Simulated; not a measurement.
C2H3O3, SMILES COC([O])=O, multiplicity 2.

Geometry optimised at r2SCAN-D4/def2-SVP. A frequency run showed that this geometry is not a minimum. The isomer is the one that the SMILES or the coordinates give; other isomers of the formula were not compared.

Two levels are set side by side: PBE/def2-SVPD and CAM-B3LYP/def2-SVPD. Energy differences of separate SCF runs at the same geometry; the states with an electron removed or added have multiplicity 3 and 1. Differences are taken from unrounded values.

| quantity | CAM-B3LYP | PBE | PBE minus CAM-B3LYP |
|---|---|---|---|
| vertical ionisation energy (eV) | 12.00 | 11.45 | -0.54 |
| vertical electron affinity (eV) | 3.11 | 2.67 | -0.43 |
